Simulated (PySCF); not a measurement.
C₄H₈O₂, quintet, at a GFN2-xTB geometry of the parent state (a higher spin typed on purpose: for a closed-shell molecule this is an excited state); MP2/def2-SV(P) in PySCF.

Here is a job for PySCF.
```python
from pyscf import gto, scf, mp

mol = gto.M(
    atom='''
C     1.974600   -0.424022    0.199213
C     1.321059    0.812733   -0.376835
O     0.003910    0.563554   -0.796300
C    -0.818625    0.080950    0.244944
C    -2.253226   -0.065979   -0.222246
O    -0.364432   -0.896794    1.012219
H     1.130973   -0.861491    0.842937
H     2.193064   -1.177561   -0.552154
H     2.832668   -0.212979    0.827215
H     1.332613    1.629359    0.362298
H     1.839076    1.153726   -1.281358
H    -2.892294   -0.194433    0.646892
H    -2.375154   -0.930857   -0.882064
H    -2.519625    0.838062   -0.761575
''',
    basis='def2-sv(p)',
    charge=0,
    spin=4,
    verbose=5,
)

mf = scf.UHF(mol)
mf.kernel()

pt = mp.MP2(mf)
pt.kernel()
print('E(MP2) = %.10f' % pt.e_tot)
```

Output, abridged:

```
PySCF version 2.14.0

[INPUT] verbose = 5
[INPUT] max_memory = 4000
[INPUT] num. atoms = 14
[INPUT] num. electrons = 48
[INPUT] charge = 0
[INPUT] spin (= nelec alpha-beta = 2S) = 4
[INPUT] symmetry False subgroup None
[INPUT] Mole.unit = angstrom
[INPUT] Symbol           X                Y                Z      unit          X                Y                Z       unit  Magmom
[...]
[INPUT] ---------------- BASIS SET ----------------
[INPUT] l, kappa, [nprim/nctr], expnt,             c_1 c_2 ...
[INPUT] H
[...]
                                1.9622572         0.13796524
                                0.44453796        0.47831935
[...]
[INPUT] O
[...]
                                340.87010191      -0.03989003923
                                77.363135167      -0.17853911985
                                21.47964494       -0.46427684959
                                6.6589433124      -0.44309745172
[...]
                                3.863550544       0.23094120765
                                1.0480920883      0.51375311064
[...]
[INPUT] C
[...]
                                186.29004992      0.040638409211
                                42.251176346      0.18025593888
                                11.676557932      0.46315121755
                                3.5930506482      0.44087173314
[...]
                                2.0103545142      0.21117025112
                                0.54771004707     0.51328172114
[...]
nuclear repulsion = 248.959780954452
number of shells = 52
number of NR pGTOs = 176
number of NR cGTOs = 100
basis = def2-sv(p)
ecp = {}

******** <class 'pyscf.scf.uhf.UHF'> ********
method = UHF
initial guess = minao
damping factor = 0
level_shift factor = 0
DIIS = <class 'pyscf.scf.diis.CDIIS'>
diis_start_cycle = 1
diis_space = 8
diis_damp = 0
SCF conv_tol = 1e-09
SCF conv_tol_grad = None
SCF max_cycles = 50
direct_scf = True
direct_scf_tol = 1e-13
number electrons alpha = 26  beta = 22
Set gradient conv threshold to 3.16228e-05
E1 = -907.4571446353275  E2 = 352.1191552238015  Ecoul = 392.1681254896324  Exc = -40.04897026583092
init E= -306.378208457073
cond(S) = 2048.9581885340344

  alpha mo_energy =
[-20.75708918 -20.74614636 -11.31334249 -11.31028559 -11.30633104
 -11.28693195  -1.81939965  -1.54801067  -1.35141328  -1.2174756
  -0.98222663  -0.80699616  -0.68846572  -0.65501954  -0.60684045
  -0.52818379  -0.51077216  -0.4892812   -0.47116541  -0.45334426
[...]
   2.82962233   2.92019343   2.96186287   3.11537578   3.18000918
   3.21518222   3.33953821   3.54557773   3.72945683   3.76557416]
  beta  mo_energy =
[-2.07637496e+01 -2.06647157e+01 -1.13846438e+01 -1.12817914e+01
 -1.12792450e+01 -1.12445247e+01 -1.48064196e+00 -1.34814065e+00
 -1.07299793e+00 -1.00028972e+00 -9.11897517e-01 -8.10765065e-01
 -7.40952976e-01 -7.08877689e-01 -6.42041410e-01 -6.23590129e-01
 -6.18257859e-01 -6.02082050e-01 -5.78686136e-01 -5.59768318e-01
 -5.30401898e-01 -5.00043996e-01 -7.57950804e-02  1.10032209e-02
  1.28769305e-01  1.75700871e-01  2.09376323e-01  2.27001888e-01
  2.37508075e-01  2.53830485e-01  2.62345450e-01  2.88794484e-01
  3.15458859e-01  3.47862022e-01  3.61972514e-01  3.85124967e-01
  4.32814947e-01  4.73525113e-01  5.75231623e-01  5.96863832e-01
  5.99111955e-01  6.34822403e-01  6.42653952e-01  6.66505577e-01
  6.96126054e-01  7.33043827e-01  7.65776825e-01  8.12025744e-01
  8.50714372e-01  8.60122997e-01  8.67267560e-01  9.06337711e-01
  9.17683783e-01  9.23526330e-01  9.34942223e-01  9.40163896e-01
  9.51874007e-01  9.63053367e-01  9.77698997e-01  1.04450886e+00
  1.10475809e+00  1.22675843e+00  1.27307513e+00  1.29045037e+00
  1.31919638e+00  1.37638365e+00  1.51444185e+00  1.56302109e+00
  1.61311260e+00  1.66594550e+00  1.71227113e+00  1.85550624e+00
  1.87697425e+00  1.94002963e+00  2.05519337e+00  2.07406760e+00
  2.09581884e+00  2.16202574e+00  2.21948377e+00  2.26564311e+00
  2.32173478e+00  2.38248056e+00  2.39271505e+00  2.42269831e+00
  2.46718474e+00  2.51484856e+00  2.52702758e+00  2.60074712e+00
  2.74833497e+00  2.82899221e+00  2.94578538e+00  3.03190117e+00
  3.05993423e+00  3.19031411e+00  3.24879720e+00  3.28394812e+00
  3.41923754e+00  3.59698325e+00  3.75992159e+00  3.80900818e+00]
multiplicity <S^2> = 6.0417013  2S+1 = 5.0166528
E1 = -906.4534401807202  E2 = 352.37751609320526  Ecoul = 392.2756691311254  Exc = -39.89815303792017
Extra cycle  E= -305.116143133062  delta_E= -8.55e-11  |g|= 4.77e-06  |ddm|= 6.48e-05
converged SCF energy = -305.116143133062  <S^2> = 6.0417013  2S+1 = 5.0166528

******** <class 'pyscf.mp.ump2.UMP2'> ********
nocc = (np.int64(26), np.int64(22)), nmo = (100, 100)
transform (ia|jb) incore
E(UMP2) = -305.9335890986  E_corr = -0.817445965537691
E(SCS-UMP2) = -305.911944426438  E_corr = -0.795801293375089
E_corr(same-spin) = -0.213615998388623
E_corr(oppo-spin) = -0.603829967149068
E(MP2) = -305.9335890986
```
